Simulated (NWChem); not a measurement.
```csv
,SMILES,formula,geometry optimised at
A,F[Si](O)(C=O)O,CH3FO3Si,B3LYP/6-31G* (spherical d)
B,O[Si]1(F)OCO1,CH3FO3Si,B3LYP/6-31G* (spherical d)
C,[SiH3][C@@H]1C=CO1,C3H6OSi,PBE0/def2-SVP
D,C=C1C[SiH2]O1,C3H6OSi,PBE0/def2-SVP
```

**Question.** Rank by dipole moment, lowest first, as NWChem gives it at PBE/def2-TZVP. Flexible species stand in one conformer each, which need not be the lowest.

**Answer.** B (0.75 D), C (1.03 D), A (1.34 D), D (2.03 D)
